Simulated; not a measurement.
# Offsets and T(E) for GaAs/GaP, part 3 of 4

Is the second crystal in GaAs/GaP a barrier for electrons, for holes, or both? The lead is GaAs zinc blende(111) and the layer set into it GaP zinc blende(111), on a common net of side 4.066 Å (+0.0 % and +4.4 % against typed lattice constants near PBE's). Layer spacings come from each crystal relaxed along the normal on that net, and the joins take bond lengths estimated from both crystals. The first steps treat the bulk crystals alone.

PBE DFT, plane waves, PAW files (the session's first sound run).

So far, gap on path (eV): step 3 (the bulk crystal and its band edges, strain 0, crystal GaAs zinc blende(111)) 0.145; step 5 (the bulk crystal and its band edges, strain 0.0436, crystal GaP zinc blende(111)) 0.678. Also slowest decay in the lead, at its filling level (Å⁻¹): step 6 (transmission through the layer, stack GaAs 12 / GaP 2 …) 0.0091.

## (7) Transmission through the layer, stack GaAs 12 / GaP 4, barrier thickness 6.36 Å

Level of this step: PBE DFT, plane waves, PAW files; ballistic transmission by layer matching, the first crystal as both leads.

System of this step: GaAs (12) / GaP (4). The cell holds 16 atoms: 6 As, 8 Ga and 2 P. Its edges and angles: a = 4.066 Å, b = 4.066 Å, c = 26.221 Å, α = 85.6°, β = 94.4°, γ = 120.0°. Regions: 0: GaAs, 12 atoms (6 As and 6 Ga); 1: GaP, 4 atoms (2 P and 2 Ga). The structure's axis is c.

A thicker layer on the same net, with the same lead.

File input.yaml:

```yaml
crystal:
  lattice:
    - [4.066, 0.0, 0.0]
    - [-2.033, 3.5212592918, 0.0]
    - [-2.033, 1.1737530973, 26.1158631371]
  atoms:
    - { symbol: As, position: [0.0, 0.0, 0.0] }
    - { symbol: Ga, position: [0.3438502481, 0.6561497519, 0.0315507444] }
    - { symbol: As, position: [0.3755963128, 0.6244036872, 0.1267889383] }
    - { symbol: Ga, position: [0.7194465609, 0.2805534391, 0.1583396827] }
    - { symbol: As, position: [0.7511926255, 0.2488073745, 0.2535778765] }
    - { symbol: Ga, position: [0.0950428737, -0.0950428737, 0.285128621] }
    - { symbol: As, position: [0.1267889383, -0.1267889383, 0.3803668148] }
    - { symbol: Ga, position: [0.4706391864, 0.5293608136, 0.4119175592] }
    - { symbol: As, position: [0.502385251, 0.497614749, 0.5071557531] }
    - { symbol: Ga, position: [0.8462354992, 0.1537645008, 0.5387064975] }
    - { symbol: As, position: [0.8779815638, 0.1220184362, 0.6339446914] }
    - { symbol: Ga, position: [0.2218318119, -0.2218318119, 0.6654954358] }
    - { symbol: P, position: [0.2521726637, -0.2521726637, 0.756517991] }
    - { symbol: Ga, position: [0.5949164504, 0.4050835496, 0.7847493511] }
    - { symbol: P, position: [0.6253837254, 0.3746162746, 0.8761511762] }
    - { symbol: Ga, position: [0.9681275121, 0.0318724879, 0.9043825363] }
kpoints:
  mp_grid: { grid: [8, 8, 1] }
scf:
  occupations: { method: fermi_dirac, width: 0.02585 }
  max_iter: 120
hamiltonian:
  xc: pbe
output:
  eigenvalues: true
  transmission:
    leads: [[5, 7]]
    kpoints: [[0.0, 0.0]]
    e_range: [-1.57, 2.03]
    de: 0.04
  write_potential: true
  write_density: true
  volumetric_format: npy
  elf: true
```

Launch:

```bash
$ dft run input.yaml --threads 4 --pin off --max-ram 10240MiB --backend cpu --events-out ev --progress --plain --runs-dir out
```

Numbers of over 12 decimals in the logs are rounded to 6 here.

Output:

```text
[...]
Crystal: 16 atoms, lattice volume = 373.912 Å³
Basis set: ecut = 420 eV, 7287 PW (Γ)
Bands: 123, of which v1, the nominal top of the filled ones, is band 102 counted from 1 (101 counted from 0)
Symmetry: 2 space group operations
k-points: 21 of 64 (time reversal used)
[...]
SCF iter   1: F=—  HF=-60918.105534 eV  |F-HF|=—  |Δ(HF+E_count)|=         —  Δρ=1.75e-3  dr2=4.05e-2  ethr=1.77e-3  ⟨swp⟩=6.2  Hψ=9657  notcnv=0  defer=35
[...]
SCF iter   9: F=-60918.090862 eV  HF=-60918.090862 eV  |F-HF|=4.25e-8  |Δ(HF+E_count)|=   2.93e-7  Δρ=2.62e-6  dr2=2.99e-8  ethr=4.90e-11  ⟨swp⟩=9.9  Hψ=9750  notcnv=0
SCF 1 converged in 9 iterations: F = -60918.090862 eV  dr2 = 2.99e-8
[...]
transmission: 5 of 36 steps passed
transmission: 13 of 36 steps passed
[...]
transmission: 36 of 36 steps passed
SCF converged after 9 iterations
Free energy (F): -60918.090862 eV
[...]
Internal energy: -60918.090812 eV  (E = F + TS)
E sigma→0 (E₀):  -60918.090837 eV
Entropy (-TS):   -0.000050 eV (-0.003 meV/atom)
Fermi energy:    7.364974 eV
[...]
--- Band table (eV; the first three rows and the last of 21) ---
  k-point 0: bands = [... 98 lower, 7.0002, 7.1949, 7.1949, 7.1990, 7.5051, 7.8374, 8.1452, 8.1801, ... 17 higher]
  k-point 1: bands = [... 98 lower, 6.6233, 6.8372, 6.9567, 7.0148, 8.7219, 8.7797, 8.9909, 9.1756, ... 17 higher]
  k-point 2: bands = [... 98 lower, 6.2613, 6.4087, 6.4107, 6.6155, 8.6329, 9.0414, 9.2873, 9.3439, ... 17 higher]
  k-point 20: bands = [... 98 lower, 5.7552, 5.8750, 6.1368, 6.1540, 8.1822, 8.5880, 8.8723, 8.9432, ... 17 higher]
--- Transmission ---
  basis      : 121 plane waves across, 36 finite elements along
  points     : 1, as listed
[...]
channels       : 0.000000e0 a spin
[...]
slowest decay  : 0.0087 /Å at (0.0000, 0.0000)
  junction   : crystal 0 to crystal 0, 8.28 to 31.08 Å
    transmission   : 0.000000e0 a spin
[...]
```

Elapsed: 34 s, on 4 threads of Arm Neoverse V2, shared host; peak memory 1.6 GiB.

Numbers from this step:

```
free energy                      : -60918.0909 eV
Fermi energy                     : 7.365 eV
potential step in the lower lead : 16.3 meV
```

One spin. The transmission, mean over the listed wavevectors by energy, zero at the Fermi level:

energy (eV), transmission, mean over the listed wavevectors and a bar:
```
    -1.57       0.95 #################
    -1.49       0.94 #################
    -1.37       0.94 #################
    -1.29       0.94 #################
    -1.17       1.49 ###########################
    -1.09       1.67 ##############################
    -1.01       1.69 ##############################
    -0.97       1.68 ##############################
    -0.89       1.63 #############################
    -0.81       1.58 ############################
    -0.69       1.53 ###########################
    -0.61       1.49 ###########################
    -0.49       1.42 #########################
    -0.41       1.34 ########################
    -0.29       1.19 #####################
    -0.21       1.10 ####################
    -0.13       0.89 ################
    -0.01       0.00 
     0.07       0.81 ##############
     0.19       0.89 ################
     0.27       0.90 ################
     0.39       0.90 ################
     0.47       0.76 ##############
     0.59       0.90 ################
     0.67       0.89 ################
     0.75       1.12 ####################
     0.87       1.58 ############################
     0.91       1.58 ############################
     0.95       1.55 ############################
     1.07       1.40 #########################
     1.15       1.25 ######################
     1.27       0.79 ##############
     1.35       0.00 
     1.43       0.00 
     1.55       0.00 
     1.63       0.00 
     1.75       0.00 
     1.83       0.00 
     1.95       0.00 
     2.03       0.00
```

Electrostatic potential energy in the ca plane at fractional y = 0.032, with atoms of As and Ga within 0.2 Å of it. With pseudopotentials it is smooth inside the atoms' cores, unlike the true potential.

Values in eV, 6 rows by 16 columns, each cell a mean:
```
 -2   9  11  10   9  10   6   3   9   9   9  11  11   0 -12   3
  5  10  10   7   2   8  -4   0  10  11  10  11  10  -3 -13   3
  8   9  10   4  -2   7  -4   1  10  10   9  11  11   6   1   9
  8   9  10   8   6  10   6   1   7   3  -1  10  11  10  10  11
 -2   9  11  11  10  11   4 -13  -1  -4  -6   8  11  10  10  11
  2   7  11  11  11  11   4 -12   1  -1  -3  10  11   9   5   9
```
Columns run along c (16.0 Å, from fractional 0.00 to 0.61 of the cell; values clipped at the 3rd and 97th percentile), rows up along a (4.1 Å).

ELF in the ca plane at fractional y = 0.032, with atoms of As and Ga within 0.2 Å of it. It is the smooth field of the valence electrons, not physical close to the nuclei.

Ten even steps from '0' (0.01) to '9' (0.87), each cell a mean:
```
65310001222223676546752000000000012201026863
32100002321023786325652000000000012211235776
11000012321023786446752000111000023332234566
11000002322223677778751013454210125654321235
33200001232223456787632236787521135776310012
66420001233221124654322468998631245776300001
77631001222210002332223578998631246776310124
67741001222100001332223468998521135665322356
67741001222110013554332246776310124433234676
67641001223221246787642113333100013221236874
77520001232223567778751000110000012200026862
```
Columns run along c (16.0 Å, from fractional 0.39 to 1.00 of the cell), rows up along a (4.1 Å). Atoms in or near the plane, at fractional coordinates: As at (0.00, 0.00), Ga at (0.90, 0.97).

Valence density in the ca plane at fractional y = 0.032, with atoms of As and Ga within 0.2 Å of it. It is the smooth field of the valence electrons, not physical close to the nuclei.

Ten steps, logarithmic in the rise over the least value, from '0' (0 e/Å³) to '9' (31 e/Å³), each cell a mean:
```
10000000012321113664200000000000001389721247
00000000125631124785200000000000000245311123
00000000125631124663100000000000000112100011
00000000113321112332100000000000000111000000
00000000011110001111100000111000000110000000
10000000000000000111110001111100000110000000
21100000000000000011110011221100000110000000
32100000000000000011110001111000000111000001
52100000000000000011100000110000000111110112
32100000000000001111100000000000000135311136
21000000001110011232100000000000001379621248
```
Columns run along c (16.0 Å, from fractional 0.39 to 1.00 of the cell), rows up along a (4.1 Å). Atoms in or near the plane, at fractional coordinates: As at (0.00, 0.00), Ga at (0.90, 0.97).

At the listed wavevectors the lead's channels close after -0.13 eV and open again at +0.07 eV (grid energies). At +0.27 eV, 0.2 eV over the upper of these grid energies, the mean transmission is 0.90, and at -0.33 eV it is 1.2. In the worse lead the potential repeats within 16 meV, which the program lets pass.

## (8) Transmission through the layer, stack GaAs 12 / GaP 6, barrier thickness 9.48 Å

System of this step: GaAs (12) / GaP (6). The cell holds 18 atoms: 6 As, 9 Ga and 3 P. Cell: a = 4.066 Å, b = 4.066 Å, c = 29.240 Å, α = 90.0°, β = 90.0°, γ = 120.0°. Regions: 0: GaAs, 12 atoms (6 As and 6 Ga); 1: GaP, 6 atoms (3 P and 3 Ga). The structure's axis is c.

A thicker layer on the same net, with the same lead.

File input.yaml:

```yaml
crystal:
  lattice:
    - [4.066, 0.0, 0.0]
    - [-2.033, 3.5212592918, 0.0]
    - [0.0, 0.0, 29.2401870279]
  atoms:
    - { symbol: As, position: [0.0, 0.0, 0.0] }
    - { symbol: Ga, position: [0.3333333333, 0.6666666667, 0.0281795367] }
    - { symbol: As, position: [0.3333333333, 0.6666666667, 0.1132414973] }
    - { symbol: Ga, position: [0.6666666667, 0.3333333333, 0.141421034] }
    - { symbol: As, position: [0.6666666667, 0.3333333333, 0.2264829945] }
    - { symbol: Ga, position: [0.0, 0.0, 0.2546625312] }
    - { symbol: As, position: [0.0, 0.0, 0.3397244918] }
    - { symbol: Ga, position: [0.3333333333, 0.6666666667, 0.3679040285] }
    - { symbol: As, position: [0.3333333333, 0.6666666667, 0.452965989] }
    - { symbol: Ga, position: [0.6666666667, 0.3333333333, 0.4811455257] }
    - { symbol: As, position: [0.6666666667, 0.3333333333, 0.5662074863] }
    - { symbol: Ga, position: [0.0, 0.0, 0.594387023] }
    - { symbol: P, position: [0.0, 0.0, 0.6756837874] }
    - { symbol: Ga, position: [0.3333333333, 0.6666666667, 0.7008986171] }
    - { symbol: P, position: [0.3333333333, 0.6666666667, 0.7825341262] }
    - { symbol: Ga, position: [0.6666666667, 0.3333333333, 0.8077489559] }
    - { symbol: P, position: [0.6666666667, 0.3333333333, 0.889384465] }
    - { symbol: Ga, position: [0.0, 0.0, 0.9145992947] }
kpoints:
  mp_grid: { grid: [8, 8, 1] }
scf:
  occupations: { method: fermi_dirac, width: 0.02585 }
  max_iter: 120
hamiltonian:
  xc: pbe
output:
  eigenvalues: true
  transmission:
    leads: [[5, 7]]
    kpoints: [[0.0, 0.0]]
    e_range: [-1.57, 2.03]
    de: 0.04
  write_potential: true
  write_density: true
  volumetric_format: npy
```

Output:

```text
[...]
Crystal: 18 atoms, lattice volume = 418.645 Å³
Basis set: ecut = 420 eV, 8137 PW (Γ)
Bands: 134, of which v1, the nominal top of the filled ones, is band 111 counted from 1 (110 counted from 0)
Symmetry: 6 space group operations
[...]
k-points: 10 of 64 (time reversal used)
[...]
k-point 9: bands = [... 107 lower, 5.2977, 5.3821, 5.4185, 5.4567, 9.1811, 9.6308, 9.6645, 9.7777, ... 19 higher]
--- Transmission ---
  basis      : 121 plane waves across, 39 finite elements along
  points     : 1, as listed
[...]
channels       : 0.000000e0 a spin
[...]
slowest decay  : 0.0079 /Å at (0.0000, 0.0000)
  junction   : crystal 0 to crystal 0, 8.28 to 34.21 Å
    transmission   : 0.000000e0 a spin
[...]
[key lines of the parts left out:]
SCF converged after 9 iterations
Free energy (F): -65457.566744 eV
Fermi energy:    7.275214 eV
```

Wall time 23 s (4 threads); peak memory 1.5 GiB; 89 s of CPU time.

At the listed wavevectors the lead's channels close after -0.13 eV and open again at +0.03 eV (grid energies). At +0.23 eV, 0.2 eV over the upper of these grid energies, the mean transmission is 0.79, and at -0.33 eV it is 0.91. In the worse lead the potential repeats within 22 meV, which the program lets pass.

## (9) T(E) of the stack, stack GaAs 12 / GaP 8, barrier thickness 12.61 Å

System of this step: GaAs (12) / GaP (8). The cell holds 20 atoms: 6 As, 10 Ga and 4 P. Cell: a = 4.066 Å, b = 4.066 Å, c = 32.450 Å, α = 93.6°, β = 86.4°, γ = 120.0°. Regions: 0: GaAs, 12 atoms (6 As and 6 Ga); 1: GaP, 8 atoms (4 P and 4 Ga). The structure's axis is c.

A thicker layer on the same net, with the same lead.

File input.yaml:

```yaml
crystal:
  lattice:
    - [4.066, 0.0, 0.0]
    - [-2.033, 3.5212592918, 0.0]
    - [2.033, -1.1737530973, 32.3645109187]
  atoms:
    - { symbol: As, position: [0.0, 0.0, 0.0] }
    - { symbol: Ga, position: [0.3248469296, 0.6751530704, 0.0254592113] }
    - { symbol: As, position: [0.2992301087, 0.7007698913, 0.1023096739] }
    - { symbol: Ga, position: [0.6240770382, 0.3759229618, 0.1277688853] }
    - { symbol: As, position: [0.5984602174, 0.4015397826, 0.2046193479] }
    - { symbol: Ga, position: [-0.0766928531, 0.0766928531, 0.2300785592] }
    - { symbol: As, position: [-0.1023096739, 0.1023096739, 0.3069290218] }
    - { symbol: Ga, position: [0.2225372556, 0.7774627444, 0.3323882332] }
    - { symbol: As, position: [0.1969204348, 0.8030795652, 0.4092386957] }
    - { symbol: Ga, position: [0.5217673643, 0.4782326357, 0.4346979071] }
    - { symbol: As, position: [0.4961505434, 0.5038494566, 0.5115483697] }
    - { symbol: Ga, position: [-0.179002527, 0.179002527, 0.537007581] }
    - { symbol: P, position: [-0.2034854408, 0.2034854408, 0.6104563225] }
    - { symbol: Ga, position: [0.1222543246, 0.8777456754, 0.6332370263] }
    - { symbol: P, position: [0.0976693961, 0.9023306039, 0.7069918116] }
    - { symbol: Ga, position: [0.4234091615, 0.5765908385, 0.7297725154] }
    - { symbol: P, position: [0.3988242331, 0.6011757669, 0.8035273007] }
    - { symbol: Ga, position: [-0.2754360015, 0.2754360015, 0.8263080045] }
    - { symbol: P, position: [-0.3000209299, 0.3000209299, 0.9000627898] }
    - { symbol: Ga, position: [0.0257188355, 0.9742811645, 0.9228434936] }
kpoints:
  mp_grid: { grid: [8, 8, 1] }
scf:
  occupations: { method: fermi_dirac, width: 0.02585 }
  max_iter: 120
hamiltonian:
  xc: pbe
output:
  eigenvalues: true
  dos: { projected: true, e_range: [-5, 7], de: 0.05 }
  transmission:
    leads: [[5, 7]]
    kpoints: [[0.0, 0.0]]
    e_range: [-1.57, 2.03]
    de: 0.04
  write_potential: true
  write_density: true
  volumetric_format: npy
checkpoint:
  write: b8.run
  compress: false
  write_wavefunctions: false
```

Output:

```text
[...]
Crystal: 20 atoms, lattice volume = 463.377 Å³
Basis set: ecut = 420 eV, 9013 PW (Γ)
Bands: 144, of which v1, the nominal top of the filled ones, is band 120 counted from 1 (119 counted from 0)
Symmetry: 2 space group operations
k-points: 21 of 64 (time reversal used)
[...]
k-point 20: bands = [... 116 lower, 5.6042, 5.7433, 5.9496, 5.9516, 8.0275, 8.2965, 8.5394, 8.6771, ... 20 higher]
--- Transmission ---
  basis      : 121 plane waves across, 43 finite elements along
  points     : 1, as listed
[...]
channels       : 0.000000e0 a spin
[...]
slowest decay  : 0.0067 /Å at (0.0000, 0.0000)
  junction   : crystal 0 to crystal 0, 8.28 to 37.33 Å
    transmission   : 0.000000e0 a spin
[...]
[key lines of the parts left out:]
SCF converged after 10 iterations
Free energy (F): -69997.042440 eV
Fermi energy:    7.204344 eV
```

Wall time 57 s (4 threads); peak memory 2.1 GiB.

One spin. The transmission, mean over the listed wavevectors by energy, zero at the Fermi level:

```tsv
energy (eV)	transmission, mean over the listed wavevectors
-1.57	0.981
-1.49	0.971
-1.37	0.951
-1.29	0.936
-1.17	1.16
-1.09	1.36
-0.97	2.11
-0.89	2.84
-0.81	1.84
-0.69	1.04
-0.61	0.904
-0.49	0.811
-0.41	0.777
-0.29	0.748
-0.21	0.729
-0.13	0
-0.01	0
0.07	0.562
0.19	0.652
0.27	0.669
0.39	0.689
0.47	0.698
0.59	0.690
0.67	0.727
0.75	1.05
0.83	1.59
0.87	1.55
0.95	1.30
1.07	0.968
1.15	0.687
1.27	0.0694
1.35	0
1.43	0
1.55	0
1.63	0
1.75	0
1.83	0
1.95	0
2.03	0
```

At the listed wavevectors the lead's channels close after -0.17 eV and open again at +0.03 eV (grid energies). At +0.23 eV, 0.2 eV over the upper of these grid energies, the mean transmission is 0.66, and at -0.37 eV it is 0.76. In the worse lead the potential repeats within 25.2 meV, which the program flags as too much for a lead, so a field runs through the lead, as a polar stacking gives, or the lead is short.

## (10) The series together

Times are for 4 threads of Arm Neoverse V2, shared host. Results by setting:

```tsv
no.	barrier thickness (Å)	potential step in the lower lead (meV)	time	memory (GiB)
1	3.23	9	26 s	1.3
2	6.36	16.3	34 s	1.6
3	9.48	21.5	23 s	1.5
4	12.61	25.2	57 s	2.1
```

The runs together. Table of transmission, mean over the listed wavevectors by energy, zero at the Fermi level:

```tsv
energy (eV)	3.23	6.36	9.48	12.61
-1.490	0.979	0.944	0.939	0.971
-1.410	0.979	0.941	0.931	0.958
-1.290	0.979	0.938	0.918	0.936
-1.210	0.979	0.935	0.957	1.05
-1.090	1.45	1.67	2.25	1.36
-1.010	1.73	1.69	2.85	1.76
-0.890	1.97	1.63	1.95	2.84
-0.810	2.07	1.58	1.52	1.84
-0.690	2.19	1.53	1.22	1.04
-0.610	2.24	1.49	1.12	0.904
-0.530	2.26	1.45	1.04	0.834
-0.490	2.26	1.42	1.01	0.811
-0.410	2.22	1.34	0.950	0.777
-0.290	2.08	1.19	0.890	0.748
-0.210	1.90	1.10	0.862	0.729
-0.090	0	0	0	0
-0.010	0	0	0	0
0.110	0.963	0.867	0.744	0.613
0.190	0.973	0.892	0.779	0.652
0.310	0.976	0.901	0.797	0.675
0.350	0.976	0.902	0.801	0.667
0.390	0.976	0.902	0.785	0.689
0.510	0.966	0.903	0.794	0.699
0.590	0.374	0.899	0.786	0.690
0.710	0.959	0.878	0.860	0.803
0.790	1.18	1.37	1.08	1.38
0.830	1.30	1.52	1.14	1.59
0.910	1.45	1.58	1.23	1.43
0.990	1.52	1.51	1.25	1.19
1.070	1.54	1.40	1.18	0.968
1.110	1.53	1.33	1.11	0.836
1.190	1.48	1.15	0.886	0.527
1.310	0.204	0	0	0
1.390	0	0	0	0
1.510	0	0	0	0
1.590	0	0	0	0
1.710	0	0	0	0
1.790	0	0	0	0
1.910	0	0	0	0
1.990	0	0	0	0
```

## (11) Band offsets

This step: Band offsets by the line-up of averaged potentials, PBE DFT, plane waves, PAW files.

The middles of both crystals in the thickest stack are taken as bulk-like. The averaged potential there ties each bulk run's band edges to one scale.

File align.yaml:

```yaml
offset:
  left: { bulk: { run: GaAs.run }, window: [5.758, 12.344], period: 3.3112 }
  right: { bulk: { run: GaP.run }, window: [23.179, 27.381], period: 3.1243 }
  interface: { run: b8.run, axis: 3 }
```

Launch:

```bash
$ dft align-bands align.yaml -- --threads 4 --pin off
```

Output:

```text
valence offset -0.278 eV, conduction offset +0.255 eV (right less left)
  left: levels by pbe on the potential of pbe; from 5.76 to 12.34 Å its average varies by 0.0505 eV and climbs by +0.0505; the bulk's density to 0.00 %
  right: levels by pbe on the potential of pbe; from 23.18 to 27.38 Å its average varies by 0.0545 eV and climbs by -0.0545; the bulk's density to 0.00 %
  line-up -1.6177 eV
  of the cell's run: the potential's macroscopic average varies by 0.0505 eV from 5.758 to 12.344 Å, more than 0.03 eV: the crystal is too thin there to have an interior, or the window reaches out of it, or the period is not the layers'; the potential's macroscopic average varies by 0.0545 eV from 23.179 to 27.381 Å, more than 0.03 eV: the crystal is too thin there to have an interior, or the window reaches out of it, or the period is not the layers'
```

Run time: 0.07 s. Hardware: 4 threads.

This step gave:

- valence-band offset: -0.2780 eV
- conduction-band offset: 0.2551 eV
- line-up of the mean potentials: -1.618 eV
- climb of the potential across the left window: 0.05047 eV
- climb of the potential across the right window: -0.05455 eV

The valence offset is -0.28 eV. The program warns that the averaged potential varies by up to 0.054 eV inside a window, over its limit of 0.03 eV, so these middles are not quite bulk-like. The climbs have opposite signs, a built-in field, so the offset depends on where the windows lie. By hand: the valence edge lies +1.602 eV from the mean potential in the first crystal and +2.942 eV in the second, and the means differ by -1.618 eV across the join, so the offset is (+2.942) − (+1.602) + (-1.618) = -0.278 eV.

## (12) The alignment as a diagram

This step: Band alignment, PBE DFT, plane waves, PAW files.

No new run: the edges on one scale.

The band alignment (eV, zero at the valence edge of the left side):

```tsv
	conduction bottom	valence top
GaAs (PBE)	0.14	0.00
GaP (PBE)	0.40	-0.28
```

[end of part 3 of 4]

[Logs are printed without paths, hosts, clocks, repeated set-up lines and the standing remarks that a program may print on its own settings, such as how far it seeks lower states.]

[Hosts, paths, dates, database ids (printed as entryN), source tags and the programs' standing remarks are cut or masked in the printed files.]
